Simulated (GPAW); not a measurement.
**zinc-blende (ZnSe)₁₋ₓ(BeSe)ₓ at x = 0.75: the Se K absorption edge**

Aim: the Se K edge in zinc-blende (ZnSe)₁₋ₓ(BeSe)ₓ at x = 0.75, one member of a composition series.

Calculated with GPAW 26.7.0; X-ray absorption from dipole matrix elements to empty bands, plane-wave PAW LDA.

This is a report of a sequence of runs, with most program output left out.

## (1) The starting structure

The cell holds 16 atoms: 6 Be, 8 Se and 2 Zn. Cell: a = 7.455 Å, b = 7.455 Å, c = 7.455 Å, α = 60.0°, β = 60.0°, γ = 60.0°. 16-atom zinc-blende cell, 6 of 8 Zn sites taken by Be at random, lattice constants typed for the ends and interpolated (Vegard).

## (2) Relaxation

Bond lengths around the absorber set the edge shape, so the atoms are relaxed before any spectrum.

File relax.py:

```python
import numpy as np
from ase import Atoms
from ase.parallel import parprint, paropen
from gpaw import GPAW, PW, FermiDirac, Mixer, MixerDif, setup_paths
from ase.optimize import BFGS

atoms = Atoms('BeSeZnSeBeSeBeSeBeSeBeSeZnSeBeSe',
    cell=[[0, 5.27125, 5.27125],
     [5.27125, 0, 5.27125],
     [5.27125, 5.27125, 0]],
    scaled_positions=[[0.005137, 0.999733, 0.00126],
     [0.123336, 0.125561, 0.12846],
     [0.997809, 0.999458, 0.498858],
     [0.124575, 0.126842, 0.624625],
     [0.00115, 0.499267, 0.001479],
     [0.123299, 0.621446, 0.122383],
     [0.99981, 0.49564, 0.499459],
     [0.122286, 0.62441, 0.624094],
     [0.496971, 0.00241, 0.999316],
     [0.627254, 0.124079, 0.124295],
     [0.501246, 0.998537, 0.501097],
     [0.622001, 0.124937, 0.624279],
     [0.501355, 0.49646, 0.99937],
     [0.625004, 0.628029, 0.126425],
     [0.5024, 0.498003, 0.499513],
     [0.626365, 0.623814, 0.624568]],
    pbc=True)
atoms.calc = GPAW(legacy_gpaw=True, mode=PW(400, force_complex_dtype=True), xc='LDA', setups={},
    kpts={'size': (3, 3, 3), 'gamma': True}, occupations=FermiDirac(0.08),
    charge=0, mixer=Mixer(0.1, 5, 50), maxiter=150,
    convergence={'density': 0.0001, 'eigenstates': 1e-6}, txt='relax.txt')
steps = []
opt = BFGS(atoms, logfile='-')
opt.attach(lambda: steps.append([atoms.get_potential_energy(), float(np.linalg.norm(atoms.get_forces(), axis=1).max())]))
done = opt.run(fmax=0.05, steps=30)
out = dict(done=bool(done), steps=steps, frac=atoms.get_scaled_positions().tolist())
import json
with paropen('out.json', 'w') as f:
    json.dump(out, f)
```

On the command line:

```
OMP_NUM_THREADS=1 mpirun -n 4 gpaw python relax.py
```

Wall time 2.4 min (4 MPI ranks of Arm Neoverse V1, shared host); peak memory 0.29 GiB; 9.7 min of CPU time.

In 6 steps the energy fell by 626 meV (energies extrapolated to zero smearing) and the largest force to 0.029 eV/Å. Atom 2 (Se; the text counts from 1, the script from 0) is among those that moved most, by 0.12 Å.

## (3) The field without a hole

A plain self-consistent run shows whether there is a gap, which decides the set-up of the core-hole run.

File scf.py:

```python
import numpy as np
from ase import Atoms
from ase.parallel import parprint, paropen
from gpaw import GPAW, PW, FermiDirac, Mixer, MixerDif, setup_paths
from gpaw.test import gen
setup_paths.insert(0, '.')
gen('Se', name='nch1s', xcname='LDA', corehole=(1, 0, 0), write_xml=True)
from gpaw.mpi import world
world.barrier()

atoms = Atoms('BeSeZnSeBeSeBeSeBeSeBeSeZnSeBeSe',
    cell=[[0, 5.27125, 5.27125],
     [5.27125, 0, 5.27125],
     [5.27125, 5.27125, 0]],
    scaled_positions=[[0.0022448, 0.9988762, 0.0002408],
     [0.1302413, 0.1310022, 0.1091273],
     [0.9983079, 0.998581, 0.5017692],
     [0.1311533, 0.1289637, 0.6310118],
     [0.9991264, 0.5004157, 0.9990358],
     [0.1086219, 0.6297056, 0.1298199],
     [0.0001302, 0.4981912, 0.4988142],
     [0.130185, 0.6065079, 0.6300184],
     [0.4993393, 0.0009435, 0.0000852],
     [0.6326784, 0.1064069, 0.1305511],
     [0.500238, 0.998868, 0.4995682],
     [0.6063419, 0.1307572, 0.6309699],
     [0.501102, 0.4983392, 0.0004081],
     [0.6300349, 0.6315767, 0.130541],
     [0.4994319, 0.5000045, 0.4997235],
     [0.6308851, 0.6294955, 0.6078518]],
    pbc=True)
atoms.calc = calc = GPAW(legacy_gpaw=True, mode=PW(400, force_complex_dtype=True), xc='LDA', setups={1: 'nch1s'},
    kpts={'size': (4, 4, 4), 'gamma': True}, occupations=FermiDirac(0.05),
    charge=0, mixer=Mixer(0.1, 5, 50), maxiter=150,
    convergence={'density': 0.0001, 'eigenstates': 1e-6}, txt='scf.txt')
energy = atoms.get_potential_energy() + calc.get_reference_energy()
ef = calc.get_fermi_level()
out = dict(energy=energy, fermi=ef, forces=atoms.get_forces().tolist())
parprint(f'all-electron energy {energy:.4f} eV, Fermi level {ef:.4f} eV')
ev = np.array([[calc.get_eigenvalues(k, s) for k in range(len(calc.get_ibz_k_points()))] for s in range(calc.get_number_of_spins())])
out['homo'], out['lumo'], out['counts'] = ev[ev < ef].max(), ev[ev > ef].min(), sorted(set((ev < ef).sum((0, 2)).tolist()))
out['filled'] = (ev[:, 0] < ef).sum(1).tolist()
import json
with paropen('out.json', 'w') as f:
    json.dump(out, f)
```

On the command line:

```
OMP_NUM_THREADS=1 mpirun -n 4 gpaw python scf.py
```

Wall time 89 s (4 MPI ranks); peak memory 0.34 GiB; 5.9 min of CPU time.

The mesh shows a gap of 2.55 eV. The excited electron is kept all the same, so that all members of the series, with or without a gap, are treated alike.

## (4) Cell without a hole, the energy reference

The photon energy needs a difference of total energies, so the cell and mesh of the coming hole run are first run without a hole.

scf.py: that of step 3 with these lines changed.

```diff
@@ -32,3 +32,3 @@
 atoms.calc = calc = GPAW(legacy_gpaw=True, mode=PW(400, force_complex_dtype=True), xc='LDA', setups={1: 'nch1s'},
-    kpts={'size': (4, 4, 4), 'gamma': True}, occupations=FermiDirac(0.05),
+    kpts={'size': (3, 3, 3), 'gamma': True}, occupations=FermiDirac(0.02),
     charge=0, mixer=Mixer(0.1, 5, 50), maxiter=150,
```

It took 42 s on 4 MPI ranks; peak memory 0.3 GiB.

Reference energy: -628146.615 eV with the cores included.

## (5) Spectrum with XCH, Se atom 2

The holes are 7.5 Å apart. In GPAW the data set carries the hole's charge, so charge=0 means a charged cell and charge=-1 a neutral one. The excited electron is kept in the cell, where it fills the lowest empty states and screens the hole. After the field has converged, empty bands are computed with the density fixed and the dipole matrix elements are summed.

The absorber has 3 Be at 2.25 Å and 1 Zn at 2.39 Å (distorted tetrahedral).

File xas.py:

```python
import numpy as np
from ase import Atoms
from ase.parallel import parprint, paropen
from gpaw import GPAW, PW, FermiDirac, Mixer, MixerDif, setup_paths
from gpaw.test import gen
setup_paths.insert(0, '.')
gen('Se', name='fch1s', xcname='LDA', corehole=(1, 0, 1), write_xml=True)
from gpaw.mpi import world
world.barrier()

atoms = Atoms('BeSeZnSeBeSeBeSeBeSeBeSeZnSeBeSe',
    cell=[[0, 5.27125, 5.27125],
     [5.27125, 0, 5.27125],
     [5.27125, 5.27125, 0]],
    scaled_positions=[[0.0022448, 0.9988762, 0.0002408],
     [0.1302413, 0.1310022, 0.1091273],
     [0.9983079, 0.998581, 0.5017692],
     [0.1311533, 0.1289637, 0.6310118],
     [0.9991264, 0.5004157, 0.9990358],
     [0.1086219, 0.6297056, 0.1298199],
     [0.0001302, 0.4981912, 0.4988142],
     [0.130185, 0.6065079, 0.6300184],
     [0.4993393, 0.0009435, 0.0000852],
     [0.6326784, 0.1064069, 0.1305511],
     [0.500238, 0.998868, 0.4995682],
     [0.6063419, 0.1307572, 0.6309699],
     [0.501102, 0.4983392, 0.0004081],
     [0.6300349, 0.6315767, 0.130541],
     [0.4994319, 0.5000045, 0.4997235],
     [0.6308851, 0.6294955, 0.6078518]],
    pbc=True)
atoms.calc = calc = GPAW(legacy_gpaw=True, mode=PW(400, force_complex_dtype=True), xc='LDA', setups={1: 'fch1s'},
    kpts={'size': (3, 3, 3), 'gamma': True}, occupations=FermiDirac(0.04),
    charge=-1, mixer=Mixer(0.1, 5, 50), maxiter=150,
    convergence={'density': 0.0001, 'eigenstates': 1e-6}, txt='scf.txt')
energy = atoms.get_potential_energy() + calc.get_reference_energy()
ef = calc.get_fermi_level()
out = dict(energy=energy, fermi=ef, forces=atoms.get_forces().tolist())
parprint(f'all-electron energy {energy:.4f} eV, Fermi level {ef:.4f} eV')
ev = np.array([[calc.get_eigenvalues(k, s) for k in range(len(calc.get_ibz_k_points()))] for s in range(calc.get_number_of_spins())])
out['homo'], out['lumo'], out['counts'] = ev[ev < ef].max(), ev[ev > ef].min(), sorted(set((ev < ef).sum((0, 2)).tolist()))
out['filled'] = (ev[:, 0] < ef).sum(1).tolist()

from ase.units import Ha
from gpaw.xas import dipole_matrix_elements
nb = int(calc.get_number_of_electrons() / 2) + 151
top, nb = nb, nb + 8 + nb // 12
nscf = calc.fixed_density(kpts={'size': (4, 4, 4), 'gamma': True}, nbands=nb,
    convergence={'bands': top, 'eigenstates': 5e-3}, maxiter=60, txt='nscf.txt')
cell = atoms.cell.array
ops = [cell.T @ U.T @ np.linalg.inv(cell.T) for U in nscf.wfs.kd.symmetry.op_scc]
filled = [42]  # bands filled in the ground state, by spin
E = np.arange(-6, 30, 0.1)
fwhm = np.interp(E, [4, 25], [2.33, 3.5])
Y, X, zero, highest = 0, 0, 1e9, 1e9
for spin in range(nscf.get_number_of_spins()):
    wfs = nscf.wfs
    mine = wfs.bd.get_slice()  # this rank's bands
    A = dipole_matrix_elements(wfs.setups[1])
    eps = np.zeros((wfs.kd.nibzkpts, nb))
    d = np.zeros((3, A.shape[1], wfs.kd.nibzkpts, nb), complex)
    for kpt in wfs.kpt_u:
        if kpt.s == spin and 1 in kpt.P_ani:
            eps[kpt.k, mine] = kpt.eps_n * Ha
            d[:, :, kpt.k, mine] = (kpt.weight * wfs.nspins / 2) ** 0.5 * np.inner(A, kpt.P_ani[1])
    world.sum(eps)
    world.sum(d)
    T = np.einsum('amkn,bmkn->abkn', d, d.conj()).real
    T = sum(np.einsum('ai,ijkn,bj->abkn', R, T, R) for R in ops) / len(ops)
    empty = np.ones_like(eps, bool) & (np.arange(nb) >= filled[spin])
    zero, highest = min(zero, eps[empty].min()), min(highest, eps[:, top - 1].min())
    lines = [(eps, T, empty)] if spin == 0 else lines + [(eps, T, empty)]
for eps, T, empty in lines:
    f = np.einsum('aakn->akn', T).reshape(3, -1)
    x = eps.ravel() - zero
    w = np.interp(x, E, fwhm) / 2.35482
    g = np.exp(-0.5 * ((E[:, None] - x) / w) ** 2) / (w * (2 * np.pi) ** 0.5)
    Y = Y + (f * empty.ravel()) @ g.T
    X = X + (f * ~empty.ravel()) @ g.T
out.update(E=E.round(2).tolist(), xas=Y.tolist(), xes=X.tolist(), zero=zero, valid=highest - zero, nk=len(eps), nb=nb)
for i in range(0, len(E), 10):
    parprint(f'{E[i]:7.2f}', *(f'{v:10.3e}' for v in Y[:, i]))
import json
with paropen('out.json', 'w') as f:
    json.dump(out, f)
```

On the command line:

```
OMP_NUM_THREADS=1 mpirun -n 4 gpaw python xas.py
```

It took 4.2 min on 4 MPI ranks; peak memory 0.6 GiB.

The Se K spectrum, Se atom 2, excited-electron core hole (neutral cell) (energy from the bottom of the conduction band, which holds the excited electron; intensity scaled to a mean of 1 over the first 20 eV):

| E (eV) | intensity |
| --- | --- |
| -2.0 | 0.00 |
| -1.5 | 0.01 |
| -1.0 | 0.03 |
| -0.5 | 0.08 |
| 0.0 | 0.17 |
| 0.5 | 0.34 |
| 1.0 | 0.57 |
| 1.5 | 0.82 |
| 2.0 | 1.08 |
| 2.5 | 1.30 |
| 3.0 | 1.49 |
| 3.5 | 1.63 |
| 4.0 | 1.67 |
| 4.5 | 1.61 |
| 5.0 | 1.52 |
| 5.5 | 1.44 |
| 6.0 | 1.43 |
| 6.5 | 1.43 |
| 7.0 | 1.40 |
| 7.5 | 1.33 |
| 8.0 | 1.25 |
| 8.5 | 1.18 |
| 9.0 | 1.13 |
| 9.5 | 1.06 |
| 10.0 | 0.98 |
| 10.5 | 0.91 |
| 11.0 | 0.86 |
| 11.5 | 0.84 |
| 12.0 | 0.83 |
| 12.5 | 0.82 |
| 13.0 | 0.80 |
| 13.5 | 0.77 |
| 14.0 | 0.74 |
| 14.5 | 0.71 |
| 15.0 | 0.70 |
| 15.5 | 0.70 |
| 16.0 | 0.70 |
| 16.5 | 0.72 |
| 17.0 | 0.74 |
| 17.5 | 0.75 |
| 18.0 | 0.77 |
| 18.5 | 0.78 |
| 19.0 | 0.78 |
| 19.5 | 0.78 |
| 20.0 | 0.77 |
| 20.5 | 0.75 |
| 21.0 | 0.74 |
| 21.5 | 0.73 |
| 22.0 | 0.73 |
| 22.5 | 0.74 |
| 23.0 | 0.75 |
| 23.5 | 0.77 |
| 24.0 | 0.77 |
| 24.5 | 0.77 |
| 25.0 | 0.77 |
| 25.5 | 0.76 |
| 26.0 | 0.76 |
| 26.5 | 0.76 |

Main maxima below 26 eV (height): 4.0 eV (1.67) and 19.0 eV (0.78). A K edge sees empty p states on the absorber.

The energy difference (zero at 12673 eV) isn't read as a photon energy: for so heavy an absorber the terms left out (the hole's spin, the functional's error) amount to tens of eV or more.

## (6) Cell without a hole, the energy reference

The absorbing element, whose data set is made anew, changes for the next run, so it gets a reference energy of its own.

scf.py: that of step 4 with these lines changed.

```diff
@@ -6,3 +6,3 @@
 setup_paths.insert(0, '.')
-gen('Se', name='nch1s', xcname='LDA', corehole=(1, 0, 0), write_xml=True)
+gen('Zn', name='nch1s', xcname='LDA', corehole=(1, 0, 0), write_xml=True)
 from gpaw.mpi import world
@@ -31,3 +31,3 @@
     pbc=True)
-atoms.calc = calc = GPAW(legacy_gpaw=True, mode=PW(400, force_complex_dtype=True), xc='LDA', setups={1: 'nch1s'},
+atoms.calc = calc = GPAW(legacy_gpaw=True, mode=PW(400, force_complex_dtype=True), xc='LDA', setups={2: 'nch1s'},
     kpts={'size': (3, 3, 3), 'gamma': True}, occupations=FermiDirac(0.02),
```

On the command line:

```
OMP_NUM_THREADS=1 mpirun -n 4 gpaw python scf.py
```

Run time: 45 s. Hardware: 4 MPI ranks; peak memory 0.3 GiB.

Reference energy: -628146.615 eV with the cores included.

## (7) Spectrum with XCH, Zn atom 3

The holes are 7.5 Å apart. The excited electron is kept in the cell, where it fills the lowest empty states and screens the hole. After the field has converged, empty bands are computed with the density fixed and the dipole matrix elements are summed.

The absorber has 4 Se at 2.39 Å (tetrahedral).

xas.py: that of step 5 with these lines changed.

```diff
@@ -6,3 +6,3 @@
 setup_paths.insert(0, '.')
-gen('Se', name='fch1s', xcname='LDA', corehole=(1, 0, 1), write_xml=True)
+gen('Zn', name='fch1s', xcname='LDA', corehole=(1, 0, 1), write_xml=True)
 from gpaw.mpi import world
@@ -31,3 +31,3 @@
     pbc=True)
-atoms.calc = calc = GPAW(legacy_gpaw=True, mode=PW(400, force_complex_dtype=True), xc='LDA', setups={1: 'fch1s'},
+atoms.calc = calc = GPAW(legacy_gpaw=True, mode=PW(400, force_complex_dtype=True), xc='LDA', setups={2: 'fch1s'},
     kpts={'size': (3, 3, 3), 'gamma': True}, occupations=FermiDirac(0.04),
@@ -53,3 +53,3 @@
 E = np.arange(-6, 30, 0.1)
-fwhm = np.interp(E, [4, 25], [2.33, 3.5])
+fwhm = np.interp(E, [4, 25], [1.67, 3.5])
 Y, X, zero, highest = 0, 0, 1e9, 1e9
@@ -58,3 +58,3 @@
     mine = wfs.bd.get_slice()  # this rank's bands
-    A = dipole_matrix_elements(wfs.setups[1])
+    A = dipole_matrix_elements(wfs.setups[2])
     eps = np.zeros((wfs.kd.nibzkpts, nb))
@@ -62,5 +62,5 @@
     for kpt in wfs.kpt_u:
-        if kpt.s == spin and 1 in kpt.P_ani:
+        if kpt.s == spin and 2 in kpt.P_ani:
             eps[kpt.k, mine] = kpt.eps_n * Ha
-            d[:, :, kpt.k, mine] = (kpt.weight * wfs.nspins / 2) ** 0.5 * np.inner(A, kpt.P_ani[1])
+            d[:, :, kpt.k, mine] = (kpt.weight * wfs.nspins / 2) ** 0.5 * np.inner(A, kpt.P_ani[2])
     world.sum(eps)
```

On the command line:

```
OMP_NUM_THREADS=1 mpirun -n 4 gpaw python xas.py
```

The job ended after 4.3 min (4 MPI ranks; peak memory 0.6 GiB; 17 min of CPU time).

The Zn K spectrum, Zn atom 3, excited-electron core hole (neutral cell) (energy from the bottom of the conduction band, which holds the excited electron; intensity scaled to a mean of 1 over the first 20 eV):

| E (eV) | intensity |
| --- | --- |
| -2.0 | 0.00 |
| -1.4 | 0.00 |
| -0.8 | 0.01 |
| -0.2 | 0.05 |
| 0.4 | 0.16 |
| 1.0 | 0.36 |
| 1.6 | 0.60 |
| 2.2 | 0.90 |
| 2.8 | 1.27 |
| 3.4 | 1.66 |
| 4.0 | 1.83 |
| 4.6 | 1.64 |
| 5.2 | 1.35 |
| 5.8 | 1.16 |
| 6.4 | 1.08 |
| 7.0 | 1.08 |
| 7.6 | 1.05 |
| 8.2 | 0.93 |
| 8.8 | 0.79 |
| 9.4 | 0.73 |
| 10.0 | 0.78 |
| 10.6 | 0.90 |
| 11.2 | 1.08 |
| 11.8 | 1.30 |
| 12.4 | 1.50 |
| 13.0 | 1.54 |
| 13.6 | 1.39 |
| 14.2 | 1.15 |
| 14.8 | 0.95 |
| 15.4 | 0.83 |
| 16.0 | 0.76 |
| 16.6 | 0.72 |
| 17.2 | 0.68 |
| 17.8 | 0.67 |
| 18.4 | 0.68 |
| 19.0 | 0.72 |
| 19.6 | 0.76 |
| 20.2 | 0.78 |
| 20.8 | 0.77 |
| 21.4 | 0.74 |
| 22.0 | 0.73 |
| 22.6 | 0.74 |
| 23.2 | 0.76 |
| 23.8 | 0.79 |
| 24.4 | 0.81 |
| 25.0 | 0.82 |
| 25.6 | 0.84 |
| 26.2 | 0.84 |
| 26.8 | 0.84 |

Main maxima below 26 eV (height): 4.0 eV (1.83), 12.8 eV (1.55) and 20.2 eV (0.78). 

The total-energy difference is 9673.54 eV. One term is added: -30.82 eV, since the hole is spin-paired here and a spin-polarised one costs that much less in the free atom (computed apart). The photon energy is then 9642.72 eV. The tabulated edge of the element is 9659 eV. The functional leaves an error in such absolute values: in the free atom LDA prices this hole 19.1 eV below PBE (computed apart), and PBE is itself good to a few eV.

## (8) Summary of results

| Property | Result |
| --- | --- |
| absorber and edge | Se K, atom 2 of the ground-state input (counted from 1) |
| surroundings | 3 Be at 2.25 Å and 1 Zn at 2.39 Å (distorted tetrahedral) |
| highest intensity below 24 eV | 4.0 eV above the zero, height 1.67 |

**Reading.** The Se K edge of atom 2, with 3 Be at 2.25 Å and 1 Zn at 2.39 Å (distorted tetrahedral), has its highest intensity of the first 24 eV at 4.0 eV above the zero, 1.7 times the mean level of the first 20 eV (Gaussian full width 2.33 eV up to 4 eV, rising linearly to 3.5 eV at 25 eV). The script folds with a Gaussian, whereas the core hole's own line is a Lorentzian, so the onset is too steep and the first peak too high. Lifetime broadening is put in by hand, and intensities beyond about 20 eV depend on it and on the partial waves; weight that the partial waves miss at high energy is lost.

[Logs are printed without paths, hosts, clocks, repeated set-up lines and the standing remarks that a program may print on its own settings, such as how far it seeks lower states.]

[Hosts, paths, dates, database ids (printed as entryN), source tags and the programs' standing remarks are cut or masked in the printed files.]

[Lists of maxima count a maximum above −3 eV only where it reaches 4 % of the highest in the window and stands out from its surroundings by 2 % of it (1.5 % where it reaches 55 %); shoulders and weaker maxima are passed over, and of the rest the first, up to two pre-edge ones and the few strongest are named.]
